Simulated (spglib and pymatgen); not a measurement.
An unreduced description of a crystal follows.

```cif
data_Cl16Re4Se4Te4
_chemical_formula_sum 'Cl16 Re4 Se4 Te4'
_space_group_name_H-M_alt 'P 1'
_space_group_IT_number 1
_cell_length_a 11.16323
_cell_length_b 10.49673
_cell_length_c 15.78719
_cell_angle_alpha 41.236
_cell_angle_beta 45.000
_cell_angle_gamma 57.876
loop_
_space_group_symop_operation_xyz
  'x, y, z'
loop_
_atom_site_label
_atom_site_type_symbol
_atom_site_fract_x
_atom_site_fract_y
_atom_site_fract_z
_atom_site_occupancy
Cl1 Cl 0.30172 0.82310 0.32565 1
Cl2 Cl 0.68689 0.65332 0.36482 1
Cl3 Cl 0.77753 0.02628 0.45997 1
Cl4 Cl 0.03299 0.02628 0.55061 1
Cl5 Cl 0.96846 0.49482 0.58970 1
Cl6 Cl 0.31584 0.34216 0.29107 1
Cl7 Cl 0.60582 0.18478 0.04416 1
Cl8 Cl 0.49468 0.34216 0.40363 1
Cl9 Cl 0.20328 0.33744 0.99541 1
Cl10 Cl 0.07126 0.85650 0.20541 1
Cl11 Cl 0.50880 0.82310 0.88811 1
Cl12 Cl 0.60724 0.33744 0.70401 1
Cl13 Cl 0.73926 0.85650 0.97495 1
Cl14 Cl 0.12363 0.65332 0.01872 1
Cl15 Cl 0.84206 0.49482 0.95234 1
Cl16 Cl 0.20470 0.18478 0.80792 1
Re1 Re 0.25429 0.69412 0.79043 1
Re2 Re 0.31811 0.98548 0.49378 1
Re3 Re 0.55623 0.69412 0.55231 1
Re4 Re 0.49241 0.98548 0.55760 1
Se1 Se 0.53347 0.64350 0.74313 1
Se2 Se 0.62637 0.03610 0.32572 1
Se3 Se 0.18415 0.03610 0.67504 1
Se4 Se 0.27705 0.64350 0.65023 1
Te1 Te 0.89532 0.57872 0.44152 1
Te2 Te 0.32022 0.10088 0.26548 1
Te3 Te 0.49030 0.10088 0.67050 1
Te4 Te 0.91520 0.57872 0.01662 1
```

### Question
What is the symmetry of this crystal? Give space group, standard cell and sites.

### Answer
Tetragonal, point group -4, Pearson symbol tI56; the primitive cell holds 28 atoms. Sites, in one of the equivalent choices of origin:

Space group I-4 (No. 82); a = b = 11.1632 Å, c = 13.8379 Å, α = β = γ = 90.00°

```tsv
atom	site	symmetry	x	y	z
Re	8g	1	0.0319	0.3809	0.1772
Te	8g	1	0.2025	0.2125	0.1195
Se	8g	1	0.0465	0.3253	0.3482
Cl	8g	1	0.3819	0.3187	0.0775
Cl	8g	1	0.6457	0.0563	0.0012
Cl	8g	1	0.0453	0.8269	0.1568
Cl	8g	1	0.2812	0.1152	0.2583
```

Structure: Materials Project mp-866695, relaxed with DFT. Analysis: spglib and pymatgen, 0.01 Å.
